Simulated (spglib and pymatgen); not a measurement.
TiCl₄ in P2₁/c

Space group P2₁/c (No. 14); a = 9.879 Å, b = 6.606 Å, c = 9.868 Å, α = γ = 90.00°, β = 102.07°

```csv
atom,site,symmetry,x,y,z
Ti,4e,1,0.2515,0.0762,0.1316
Cl,4e,1,0.4287,0.0748,0.3050
Cl,4e,1,0.1922,0.3871,0.0750
Cl,4e,1,0.0797,0.9204,0.1932
Cl,4e,1,0.6934,0.0782,0.0440
```

### Question
List all atoms of the conventional cell.

### Answer
20 atoms, in fractional coordinates:

```json
[
 {"atom": "Ti", "x": "0.2515", "y": "0.0762", "z": "0.1316"},
 {"atom": "Ti", "x": "0.2515", "y": "0.4238", "z": "0.6316"},
 {"atom": "Ti", "x": "0.7485", "y": "0.5762", "z": "0.3684"},
 {"atom": "Ti", "x": "0.7485", "y": "0.9238", "z": "0.8684"},
 {"atom": "Cl", "x": "0.4287", "y": "0.0748", "z": "0.3050"},
 {"atom": "Cl", "x": "0.4287", "y": "0.4252", "z": "0.8050"},
 {"atom": "Cl", "x": "0.5713", "y": "0.5748", "z": "0.1950"},
 {"atom": "Cl", "x": "0.5713", "y": "0.9252", "z": "0.6950"},
 {"atom": "Cl", "x": "0.1922", "y": "0.1129", "z": "0.5750"},
 {"atom": "Cl", "x": "0.1922", "y": "0.3871", "z": "0.0750"},
 {"atom": "Cl", "x": "0.8078", "y": "0.6129", "z": "0.9250"},
 {"atom": "Cl", "x": "0.8078", "y": "0.8871", "z": "0.4250"},
 {"atom": "Cl", "x": "0.0797", "y": "0.5796", "z": "0.6932"},
 {"atom": "Cl", "x": "0.0797", "y": "0.9204", "z": "0.1932"},
 {"atom": "Cl", "x": "0.9203", "y": "0.0796", "z": "0.8068"},
 {"atom": "Cl", "x": "0.9203", "y": "0.4204", "z": "0.3068"},
 {"atom": "Cl", "x": "0.3066", "y": "0.5782", "z": "0.4560"},
 {"atom": "Cl", "x": "0.3066", "y": "0.9218", "z": "0.9560"},
 {"atom": "Cl", "x": "0.6934", "y": "0.0782", "z": "0.0440"},
 {"atom": "Cl", "x": "0.6934", "y": "0.4218", "z": "0.5440"}
]
```

The structure is the DFT-relaxed one (GGA, GGA+U or r2SCAN) of Materials Project entry mp-30092. Worked out with spglib and pymatgen to 0.01 Å.
